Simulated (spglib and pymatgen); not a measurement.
Space group P6₃/mmc (No. 194); a = 5.084 Å, b = 5.084 Å, c = 10.115 Å, α = 90.00°, β = 90.00°, γ = 120.00°

```
atom  site  symmetry       x       y       z
----  ----  --------  ------  ------  ------
Na      4f       3m.  0.6667  0.3333  0.0803
Mg      2b      -6m2  0.0000  0.0000  0.2500
Pb      2c      -6m2  0.3333  0.6667  0.2500
```

Question: What layers does a cut along (001) meet, and what is the surface unit cell?

Answer: Surface mesh 5.084 Å × 5.084 Å, angle 120.0°, area 22.38 Å². The stacking repeats (up to a lateral shift) every 10.115 Å. Layers (atoms within 0.1 Å grouped), per mesh:

```json
[
 {"layer": "1", "height (Å)": "0.00", "atoms": "Na", "gap to next (Å)": "1.62"},
 {"layer": "2", "height (Å)": "1.62", "atoms": "Na", "gap to next (Å)": "1.72"},
 {"layer": "3", "height (Å)": "3.34", "atoms": "Mg Pb", "gap to next (Å)": "1.72"},
 {"layer": "4", "height (Å)": "5.06", "atoms": "Na", "gap to next (Å)": "1.62"},
 {"layer": "5", "height (Å)": "6.68", "atoms": "Na", "gap to next (Å)": "1.72"},
 {"layer": "6", "height (Å)": "8.40", "atoms": "Mg Pb", "gap to next (Å)": "1.72"}
]
```

The structure is the DFT-relaxed one (GGA, GGA+U or r2SCAN) of Materials Project entry mp-1078372. Analysis: spglib and pymatgen, 0.01 Å.
